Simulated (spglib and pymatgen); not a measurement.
Space group Cmcm (No. 63); a = 4.117 Å, b = 14.493 Å, c = 9.287 Å, α = β = γ = 90.00°

| atom | site | symmetry | x | y | z |
|---|---|---|---|---|---|
| Yb | 4a | 2/m.. | 0.0000 | 0.0000 | 0.0000 |
| Nd | 4c | m2m | 0.0000 | 0.2488 | 0.7500 |
| Se | 4c | m2m | 0.0000 | 0.1096 | 0.2500 |
| Se | 8f | m.. | 0.0000 | 0.3585 | 0.0755 |

Problem. List the strongest reflections for neutron radiation (λ = 1.5401 Å).

Solution. Simulated powder pattern, neutron, λ = 1.5401 Å (kinematic, ideal powder, no thermal factors, coherent scattering alone; the 30 strongest lines at most, above 1 %, up to 2θ = 90°):

```csv
2θ (°),I/Imax (%),hkl
22.72,50,(022)
28.45,60,(130)
30.06,69,(131)
31.39,52,(023)
34.49,100,(132)
36.81,32,(113)
39.18,38,(151)
42.12,51,(062)
42.79,55,(152)
43.93,52,(200)
45.22,48,(114)
50.01,24,(222)
50.31,28,(080)
54.98,39,(223)
57.62,27,(135)
62.49,54,(262)
63.57,25,(155)
65.50,19,(046)
66.85,21,(263)
68.97,35,(280)
69.57,30,(193)
74.66,29,(332)
75.71,19,(1 11 0)
78.31,21,(226)
79.96,21,(352)
80.89,32,(176)
81.68,20,(314)
82.02,21,(284)
82.25,29,(246)
87.46,28,(118)
```

The structure is the DFT-relaxed one (GGA, GGA+U or r2SCAN) of Materials Project entry mp-11787. Worked out with spglib and pymatgen to 0.01 Å.
